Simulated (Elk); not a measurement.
Effort and miss along a sweep of ngridk: V3Cr (Fm-3m, 4 atoms in the cell)

```yaml
crystal:
  lattice:
    - [0.00000, 2.94043, 2.94043]
    - [2.94043, 0.00000, 2.94043]
    - [2.94043, 2.94043, 0.00000]
  atoms:
    - { symbol: V, position: [0.25000, 0.25000, 0.25000] }
    - { symbol: V, position: [0.75000, 0.75000, 0.75000] }
    - { symbol: V, position: [0.50000, 0.50000, 0.50000] }
    - { symbol: Cr, position: [0.00000, 0.00000, 0.00000] }
```

Method of the run: PBEsol, all-electron FP-LAPW, Elk's shipped species files, default APW+lo basis (Elk).

Base settings: xctype = 22; stype = 0; swidth = 0.00499791 Ha; ngridk = 6 6 6; rmtscf = 0.94; maxscl = 100.

Misses are taken against the tightest run, 24 24 24, which need not be fully converged itself. The energy is the total energy (no entropy term) per atom.

Core times come from one kind of shared machine and are given to one figure; runs under 30 s give none.

The starting cell comes from a database of computed structures (which also holds hypothetical and non-ambient phases and stackings), without a prior relaxation at this level. Spin polarisation is off. Values depend on the basis (sphere radii, cutoffs, local orbitals), which need not be converged.

```
ngridk    energy less reference (meV/atom)  core time / reference (rough)
--------  --------------------------------  -----------------------------
1 1 1                             -1315.12                              –
2 2 2                              -326.53                              –
3 3 3                               -10.90                              –
4 4 4                                22.81                              –
5 5 5                                19.04                              –
6 6 6                                -7.97                              –
7 7 7                                -1.61                              –
8 8 8                                 0.49                              –
9 9 9                                 1.31                              –
11 11 11                             -1.60                            0.1
13 13 13                              0.32                            0.2
15 15 15                              0.25                            0.3
19 19 19                             -0.21                            0.5
24 24 24                              0.00                              1
```

Coarsest setting among those run that, with all tighter ones, holds the energy within 2 meV/atom of the reference: 7 7 7, off by 1.6 meV/atom; it ran in under 30 s, against roughly 300 s for the reference.

Coarsest setting among those run that, with all tighter ones, holds the energy within 1 meV/atom of the reference: 13 13 13, off by 0.32 meV/atom; it needs about 0.2 of the reference's time. The coarser 8 8 8 also lies inside, but a setting between leaves the range again, so that is luck.
